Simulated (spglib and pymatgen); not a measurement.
Film: TeRh, P6₃/mmc (No. 194), a = b = 4.0271 Å, c = 5.6937 Å, α = β = 90.00°, γ = 120.00°.

Substrate: GaN, P6₃mc (No. 186), a = b = 3.1889 Å, c = 5.1924 Å, α = β = 90.00°, γ = 120.00°; face (100).

Problem. How well do low-index faces of TeRh match GaN (100)? Give a small common cell within about 3 % in length and 1 % in angle.

Solution. One answer among several that fit: lattice matching after Zur and McGill, cells up to 250 Å², about 3 % in length and 1 % in angle, strain as put on the film; geometry alone, chemistry at the interface ignored.

```json
[
 {"film face": "(001)", "film meshes": "12", "substrate meshes": "10", "area (Å²)": "165.6", "side 1 (Å)": "12.19", "side 2 (Å)": "14.12", "angle (°)": "74.2", "strain 1 (%)": "+0.9", "strain 2 (%)": "-2.8"},
 {"film face": "(100)", "film meshes": "10", "substrate meshes": "14", "area (Å²)": "231.8", "side 1 (Å)": "12.19", "side 2 (Å)": "19.83", "angle (°)": "73.6", "strain 1 (%)": "+0.9", "strain 2 (%)": "+0.5"},
 {"film face": "(110)", "film meshes": "6", "substrate meshes": "14", "area (Å²)": "231.8", "side 1 (Å)": "13.77", "side 2 (Å)": "16.83", "angle (°)": "89.9", "strain 1 (%)": "-1.3", "strain 2 (%)": "-1.5"},
 {"film face": "(101)", "film meshes": "none", "substrate meshes": "–", "area (Å²)": "–", "side 1 (Å)": "–", "side 2 (Å)": "–", "angle (°)": "–", "strain 1 (%)": "–", "strain 2 (%)": "–"}
]
```

GaN: Structure: Materials Project mp-804, relaxed with DFT.

Structure: Materials Project mp-1628, relaxed with DFT. (spglib and pymatgen; tolerance 0.01 Å.)
